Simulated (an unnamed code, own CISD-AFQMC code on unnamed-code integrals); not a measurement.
CH2Si, SMILES `C=[Si]` (lower singlet) (charge 0, multiplicity 1). This singlet lies 1.69 eV below the relaxed triplet at the level composite: frozen-core CCSD(T) with HF/cc-pVQZ and the correlation energy extrapolated as X^-3 from cc-pVTZ and cc-pVQZ, plus phaseless AFQMC minus CCSD(T) in cc-pVTZ // B3LYP-D3(BJ)/def2-TZVP (unnamed code).

Z-matrix (Å, degrees):
```
C
H 1 1.0889
H 1 1.0890 2 112.85
Si 1 1.7059 2 123.66 3 180.00
```
Charge 0, multiplicity 1.

Frozen-core energies in cc-pVDZ from the unnamed code at a geometry from B3LYP-D3(BJ)/def2-TZVP; the HF reference has <S^2> = 0.00 (restricted, and unstable towards unrestricted orbitals) and the T1 diagnostic is 0.016.

| level | energy (Ha) |
|---|---|
| HF | -327.87616 |
| MP2 | -328.09168 |
| CCSD | -328.12121 |
| CCSD(T) | -328.13079 |

Question: Estimate the energies of CCSDT, CCSDT(Q), phaseless AFQMC, CISD trial (own CISD-AFQMC code on the unnamed code integrals; ±0.39 mHa) and CCSDTQ, and give each level's difference from CCSDTQ.

Answer: 
| level | energy (Ha) | difference from CCSDTQ (mHa) |
|---|---|---|
| MP2 | -328.09168 | 40.82 |
| CCSD | -328.12121 | 11.29 |
| CCSD(T) | -328.13079 | 1.71 |
| CCSDT | -328.13172 | 0.78 |
| CCSDT(Q) | -328.13255 | -0.05 |
| phaseless AFQMC, CISD trial (own CISD-AFQMC code on the unnamed code integrals; ±0.39 mHa) | -328.13206 | 0.44 |
| CCSDTQ | -328.13250 | 0.00 |
